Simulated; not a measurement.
DFT, PBE, plane waves, the program's default PAW files: LaAlH6, atoms displaced (from the phase in space group 166, mp-1079283) (H6AlLa), 8 atoms. Basis and mesh were picked for this test and aren't claimed converged.

```yaml
cell: 4.31, 4.31, 4.31 Å; 98.3, 98.3, 98.3°
distance_to_the_nearest_atom: 1.67 to 2.39 Å
task: single point
k mesh: 6×6×6
hamiltonian.xc: pbe
kind_of_files: paw
scf.occupations.method: fermi_dirac
scf.occupations.width: 0.05 eV
output.forces: true
binding of workers (--pin): off
k-point pools (--kpoint-pools): 1
memory maximum (--max-ram): 8GiB
accuracy: medium (default)
basis.precision: auto (default)
basis.xc_grid: 2 (default)
scf.eigensolver.kind: auto (default)
scf.mixing.algorithm: auto (default)
scf.mixing.preconditioner: auto (default)
scf.convergence.dr2_threshold: 1e-07 (default)
scf.lower_state_search: light (default)
k-points after symmetry: 112
bands_at_the_start: 18
electrons: 20
plane waves at Γ: 1525
cutoff (eV): 420
FFT grid: 30×30×30
symmetry_operations: 1
```

One run each. The counts of a restarted run leave out the earlier run.

All on 4 threads. Base settings, kept where nothing else is said: earlier_run = none (default) (scf.initial_density.chi_scale, scf.initial_density.normalization, checkpoint.read, checkpoint.density_extrapolation, kpoints.initial_grid not set). The settings tried:
- checkpoint.read = first.ck, earlier_run = first_atom_moved_ang=0.03 orbitals_saved=true, checkpoint.density_extrapolation = none
- kpoints.initial_grid = auto
- checkpoint.read = first.ck, earlier_run = first_atom_moved_ang=0 orbitals_saved=false hamiltonian.xc=lda
- checkpoint.read = first.ck, earlier_run = first_atom_moved_ang=0 orbitals_saved=false scf.convergence.dr2_threshold=0.001
- checkpoint.read = first.ck, earlier_run = first_atom_moved_ang=0 orbitals_saved=true scf.convergence.dr2_threshold=0.001
- checkpoint.read = first.ck, earlier_run = first_atom_moved_ang=0.1 orbitals_saved=false, checkpoint.density_extrapolation = none
- checkpoint.read = first.ck, earlier_run = first_atom_moved_ang=0.1 orbitals_saved=false
- checkpoint.read = first.ck, earlier_run = first_atom_moved_ang=0.03 orbitals_saved=false
- scf.initial_density.chi_scale = 0, scf.initial_density.normalization = cell
- checkpoint.read = first.ck, earlier_run = first_atom_moved_ang=0 orbitals_saved=false kpoints.mp_grid.grid=3×3×3
- checkpoint.read = first.ck, earlier_run = first_atom_moved_ang=0.1 orbitals_saved=false, checkpoint.density_extrapolation = follow_atoms
- scf.initial_density.chi_scale = 0.1
- the base settings
- checkpoint.read = first.ck, earlier_run = first_atom_moved_ang=0.3 orbitals_saved=false

Problem. Name the extremes by SCF iterations (all cycles of the run, searches included): fewest, most, and any that don't converge.

Solution. Fewest SCF iterations (all cycles of the run, searches included), with those close behind: checkpoint.read = first.ck, earlier_run = first_atom_moved_ang=0 orbitals_saved=false scf.convergence.dr2_threshold=0.001 (2); checkpoint.read = first.ck, earlier_run = first_atom_moved_ang=0 orbitals_saved=true scf.convergence.dr2_threshold=0.001 (2); checkpoint.read = first.ck, earlier_run = first_atom_moved_ang=0 orbitals_saved=false kpoints.mp_grid.grid=3×3×3 (5). Most among those that reach the base run's result: kpoints.initial_grid = auto (11); scf.initial_density.chi_scale = 0, scf.initial_density.normalization = cell (8); scf.initial_density.chi_scale = 0.1 (8). All converged.

```csv
setting,"SCF iterations (all cycles of the run, searches included)",applications of H to a band,end
"checkpoint.read = first.ck, earlier_run = first_atom_moved_ang=0 orbitals_saved=false scf.convergence.dr2_threshold=0.001",2,23317,converged
"checkpoint.read = first.ck, earlier_run = first_atom_moved_ang=0 orbitals_saved=true scf.convergence.dr2_threshold=0.001",2,15781,converged
"checkpoint.read = first.ck, earlier_run = first_atom_moved_ang=0 orbitals_saved=false kpoints.mp_grid.grid=3×3×3",5,30062,converged
the base settings,6,30832,converged
"checkpoint.read = first.ck, earlier_run = first_atom_moved_ang=0.03 orbitals_saved=false",6,32788,converged
"checkpoint.read = first.ck, earlier_run = first_atom_moved_ang=0.1 orbitals_saved=false",6,34218,converged
"checkpoint.read = first.ck, earlier_run = first_atom_moved_ang=0.03 orbitals_saved=true, checkpoint.density_extrapolation = none",6,32516,converged
"checkpoint.read = first.ck, earlier_run = first_atom_moved_ang=0.1 orbitals_saved=false, checkpoint.density_extrapolation = follow_atoms",6,34218,converged
"checkpoint.read = first.ck, earlier_run = first_atom_moved_ang=0 orbitals_saved=false hamiltonian.xc=lda",6,35043,converged
"checkpoint.read = first.ck, earlier_run = first_atom_moved_ang=0.3 orbitals_saved=false",7,36685,converged
"checkpoint.read = first.ck, earlier_run = first_atom_moved_ang=0.1 orbitals_saved=false, checkpoint.density_extrapolation = none",7,37457,converged
scf.initial_density.chi_scale = 0.1,8,44781,converged
"scf.initial_density.chi_scale = 0, scf.initial_density.normalization = cell",8,46402,converged
kpoints.initial_grid = auto,11,33653,converged
```

Keys are those of the program.
